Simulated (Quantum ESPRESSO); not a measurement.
**Quick settings and what they miss: KHg3 (I4/mmm, 4 atoms in the cell)**

Self-consistent single point.

```xyz
4
Lattice="-2.5638 2.5638 4.5958 2.5638 -2.5638 4.5958 2.5638 2.5638 -4.5958" Properties=species:S:1:pos:R:3 pbc="T T T"
K      0.0000     0.0000     0.0000
Hg     0.0000     2.5638     2.2979
Hg     2.5638     0.0000     2.2979
Hg     0.0000     0.0000     4.5958
```

Level of theory: LDA (PZ), GBRV 1.5 ultrasoft (LDA) pseudopotentials (plane waves; Quantum ESPRESSO).

Base settings: ecutwfc = 40 Ry; ecutrho = 200 Ry; occupations = smearing; smearing = fd; degauss = 0.0073499 Ry; potentials = {K: k_lda_v1.4.uspp.F.UPF, Hg: hg_lda_v1.uspp.F.UPF}; K_POINTS = automatic 9 9 9 0 0 0; conv_thr = 1e-11 Ry; mixing_beta = 0.7.

Tight run (finer mesh or higher cutoff; not a proven limit): ecutwfc: 40 Ry → 56 Ry; ecutrho: 200 Ry → 280 Ry; conv_thr: 1e-11 Ry → 7.3e-11 Ry; K_POINTS: automatic 9 9 9 0 0 0 → automatic 13 13 13 0 0 0. It gave Fermi level (on the code's own zero) 7.54 eV; pressure -3.39 GPa.

Quick runs, as changes from the base:
- A: ecutwfc: 40 Ry → 20 Ry; ecutrho: 200 Ry → 100 Ry; K_POINTS: automatic 9 9 9 0 0 0 → automatic 2 2 2 1 1 1
- B: ecutwfc: 40 Ry → 42 Ry; ecutrho: 200 Ry → 336 Ry; pseudopotentials: {K: k_lda_v1.4.uspp.F.UPF, Hg: hg_lda_v1.uspp.F.UPF} → {K: K.pbe-spn-kjpaw_psl.1.0.0.UPF, Hg: Hg_ONCV_PBE-1.0.oncvpsp.upf}; K_POINTS: automatic 9 9 9 0 0 0 → automatic 8 8 8 0 0 0; input_dft: default → pbesol [PBEsol]
- C: ecutwfc: 40 Ry → 24 Ry; ecutrho: 200 Ry → 120 Ry; conv_thr: 1e-11 Ry → 7.3e-05 Ry; K_POINTS: automatic 9 9 9 0 0 0 → automatic 3 3 3 1 1 1
- D: ecutwfc: 40 Ry → 28 Ry; ecutrho: 200 Ry → 140 Ry; smearing: fd → gauss; degauss: 0.0073499 Ry → 0.0099958 Ry; conv_thr: 1e-11 Ry → 7.3e-06 Ry; K_POINTS: automatic 9 9 9 0 0 0 → automatic 4 4 4 1 1 1
- E: ecutwfc: 40 Ry → 48 Ry; ecutrho: 200 Ry → 384 Ry; conv_thr: 1e-11 Ry → 7.3e-06 Ry; pseudopotentials: {K: k_lda_v1.4.uspp.F.UPF, Hg: hg_lda_v1.uspp.F.UPF} → {K: K.pbe-spn-kjpaw_psl.1.0.0.UPF, Hg: Hg_ONCV_PBE-1.0.oncvpsp.upf}; K_POINTS: automatic 9 9 9 0 0 0 → automatic 6 6 6 0 0 0; input_dft: default → pbesol [PBEsol]

Energies are extrapolated to zero smearing width, which holds to low order in the width alone (under cold and Methfessel-Paxton smearing the free energy itself is taken).

Dashes: time of A, C, D, under 30 s; energy of B, E, another energy zero; pressure of C, D, E, not trusted under this conv_thr with d or f elements.

† marks runs with another functional, U, potentials or spin treatment: their distance from the tight run is not a convergence error alone.

The count of work is k-points × plane waves × bands × iterations; it is no time. Core times come from one kind of shared machine and are given to one figure; runs under 30 s give none.

The starting cell comes from a database of computed structures (which also holds hypothetical and non-ambient phases and stackings), without a prior relaxation at this level. Its lattice was rescaled by a random factor within 2.5 % of one. In the base run, with a pressure of about -4 GPa the cell is away from its equilibrium volume at this level.

```
run  energy less tight (meV/atom)  pressure less tight (GPa)  count of work / tight  core time / tight (rough)
---  ----------------------------  -------------------------  ---------------------  -------------------------
A                           131.9                      -3.64                 0.0030                          –
B†                              –                      -0.67                   0.29                        0.3
C                           104.7                          –                 0.0039                          –
D                            85.9                          –                  0.011                          –
E†                              –                          –                  0.083                        0.1
```

Among the runs at the tight run's level, the energy misses run from 85.9 to 131.9 meV/atom.
